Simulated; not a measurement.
A self-consistent single point of a (110) slab of Na (cut from a parent of space group no. 229; 4 atoms in the cell) with the unnamed code.

Computed with PBE (plane waves, PAW; the unnamed code).

```
Na
1.0
    3.70771     0.00000     0.00000
   -4.94362     3.49567     0.00000
    0.00000     0.00000    23.08199
Na
4
Cartesian
  1.23591   1.74783   7.00001
  0.00000   0.00000  10.02730
 -2.47181   1.74783  13.05469
  0.00000   0.00000  16.08199
```

Reference input (self-consistent single point, DFT, PBE, plane waves, default PAW files): basis.ecutwfc = 420 eV; kpoints.mp_grid.grid = 12 12 1; hamiltonian.xc = pbe; hamiltonian.pseudopotentials = {kind: paw} (the program's default PAW files); scf.occupations.method = fermi_dirac; scf.occupations.width = 0.1 eV. This run's input differs from it in these lines:

Input for the unnamed code:
```diff
@@ -13,3 +13,3 @@
 kpoints:
-  mp_grid: { grid: [12, 12, 1] }
+  mp_grid: { grid: [6, 6, 1] }
 hamiltonian:
```

Log, with long lists cut:

```
SCF iter   1: F=—  HF=-5945.354832 eV  |F-HF|=—  |Δ(HF+E_count)|=         —  Δρ=1.84e-3  dr2=3.25e-1  ethr=1.77e-3  ⟨swp⟩=7.2  Hψ=1378  notcnv=0
all-band conjugate gradients solve this SCF's bands
preconditioner: auto → LDOS
SCF iter   2: F=—  HF=-5945.324696 eV  |F-HF|=—  |Δ(HF+E_count)|=   3.01e-2  Δρ=6.79e-4  dr2=1.78e-2  ethr=9.03e-4  ⟨swp⟩=1.6  Hψ=398  notcnv=0
SCF iter   3: F=—  HF=-5945.323507 eV  |F-HF|=—  |Δ(HF+E_count)|=   1.19e-3  Δρ=4.74e-4  dr2=9.01e-4  ethr=4.94e-5  ⟨swp⟩=1.5  Hψ=294  notcnv=0
SCF iter   4: F=—  HF=-5945.323274 eV  |F-HF|=—  |Δ(HF+E_count)|=   2.33e-4  Δρ=1.43e-4  dr2=6.36e-5  ethr=2.50e-6  ⟨swp⟩=2.0  Hψ=519  notcnv=0
SCF iter   5: F=—  HF=-5945.323288 eV  |F-HF|=—  |Δ(HF+E_count)|=   1.44e-5  Δρ=2.21e-5  dr2=5.61e-6  ethr=1.77e-7  ⟨swp⟩=2.0  Hψ=515  notcnv=0
SCF iter   6: F=—  HF=-5945.323290 eV  |F-HF|=—  |Δ(HF+E_count)|=   1.53e-6  Δρ=3.19e-6  dr2=1.29e-7  ethr=1.56e-8  ⟨swp⟩=1.8  Hψ=315  notcnv=0
SCF iter   7: F=-5945.323290 eV  HF=-5945.323290 eV  |F-HF|=5.85e-9  |Δ(HF+E_count)|=   3.63e-8  Δρ=9.93e-7  dr2=4.70e-9  ethr=2.78e-10  ⟨swp⟩=6.1  Hψ=1155  notcnv=0
SCF 1 converged in 7 iterations: F = -5945.323290 eV  dr2 = 4.70e-9
Free energy (F): -5945.323290 eV
Internal energy: -5945.239423 eV  (E = F + TS)
E sigma→0 (E₀):  -5945.281356 eV
Entropy (-TS):   -0.083866 eV (-20.967 meV/atom)
Fermi energy:    -0.522197 eV
--- Forces (eV/Å), atoms counted from 1 ---
  atom   1  Na     0.00000000     0.00000000     0.02700724
  atom   2  Na     0.00000000     0.00000000     0.01418345
  atom   3  Na     0.00000000     0.00000000    -0.01418345
  atom   4  Na     0.00000000     0.00000000    -0.02700724
--- Stress (GPa, compression-positive) ---
       -0.305588       0.001562       0.000000
        0.001562      -0.304483       0.000000
        0.000000       0.000000      -0.153904
  P = ⅓ Tr σ = -0.2547 GPa (-2.547 kbar)
  The stress holds the Pulay correction. Without it, at fixed plane waves, as pw.x and ABINIT print it: P = -0.2557 GPa
```

The run converged in 7 iterations. Against the reference run the free energy rises by 6.7 meV/atom and the largest force goes from 0.050 to 0.027 eV/Å.

The starting cell has typed, rounded lattice constants, without a prior relaxation at this level. The slab is cut from that crystal, and its faces are unrelaxed. Its lattice was rescaled by up to half a per cent.
